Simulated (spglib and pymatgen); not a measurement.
```cif
data_In6S12Zn3
_chemical_formula_sum 'Zn3 In6 S12'
_space_group_name_H-M_alt 'R3m :H'
_space_group_IT_number 160
_space_group_name_Hall 'R 3 -2"'
_cell_length_a 3.92609
_cell_length_b 3.92609
_cell_length_c 37.88896
_cell_angle_alpha 90.000
_cell_angle_beta 90.000
_cell_angle_gamma 120.000
loop_
_atom_site_label
_atom_site_type_symbol
_atom_site_symmetry_multiplicity
_atom_site_Wyckoff_symbol
_atom_site_fract_x
_atom_site_fract_y
_atom_site_fract_z
_atom_site_occupancy
Zn1 Zn 3 a 0.00000 0.00000 0.39203 1
In1 In 3 a 0.00000 0.00000 0.16272 1
In2 In 3 a 0.00000 0.00000 0.93517 1
S1 S 3 a 0.00000 0.00000 0.04525 1
S2 S 3 a 0.00000 0.00000 0.29701 1
S3 S 3 a 0.00000 0.00000 0.46296 1
S4 S 3 a 0.00000 0.00000 0.87024 1
```

Problem. How many optical modes are there at Γ, of which symmetry, and which show in IR and Raman spectra?

Solution. Point group 3m, 7 atoms in the primitive cell, 21 modes. Γ = 7A1 + 7E. Acoustic: A1 + E. IR active: 6A1 + 6E. Raman active: 6A1 + 6E. Silent: none. (Labels as in phonopy's character tables, standard setting.)

The structure is the DFT-relaxed one (GGA, GGA+U or r2SCAN) of Materials Project entry mp-541937. By spglib and pymatgen, symprec 0.01 Å.
